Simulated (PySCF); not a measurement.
Gas-phase reaction: 3 GaH3 + C4H2 → 3 GaH + C4H8 (isobutene)

Computed with PySCF and rigid-rotor harmonic-oscillator thermochemistry at 1 bar. † marks an energy on the PBE0/def2-TZVP geometry and frequencies; other levels use their own. MP2 and CCSD(T) freeze the core. 6-31G* has spherical d functions here. All species are closed-shell singlets. Ga: all electrons, no relativistic terms. GaH3, GaH: computed as isolated molecules; such fragments, hydroxides, amides, oligomers or adducts are transient or little studied in the gas. MP2 isn't extrapolated to the basis-set limit; its ΔH°(298 K) is -195.5 kJ in def2-SVP and -183.6 kJ in def2-TZVPP. CCSD(T) isn't extrapolated to the basis-set limit. The harmonic model lacks anharmonicity and excited electronic states, which grow with temperature; levels with a mode under 35 cm⁻¹ are left out. Internal rotation in C4H8 (isobutene) is treated as a harmonic vibration of one conformer, which makes the entropy rough.

```tsv
level	ΔE electronic, kJ	ΔH°(298 K), kJ	ΔS°(298 K), J/K	ΔG°(800 K), kJ
CCSD(T)/def2-SVP†	-318	-255	-13	-237
HF/6-31G*	-347	-277	-8	-264
M06-2X/def2-TZVP†	-342	-280	-13	-262
MP2/def2-TZVPP†	-246	-184	-13	-166
PBE0/def2-QZVP†	-337	-274	-13	-256
r2SCAN/def2-TZVP†	-283	-220	-13	-202
LDA/def2-TZVP†	-322	-259	-13	-241
ωB97M-V/def2-TZVP†	-334	-271	-13	-254
```
ΔH° is lowest at M06-2X/def2-TZVP† and highest at MP2/def2-TZVPP†. No reference value is set beside these.
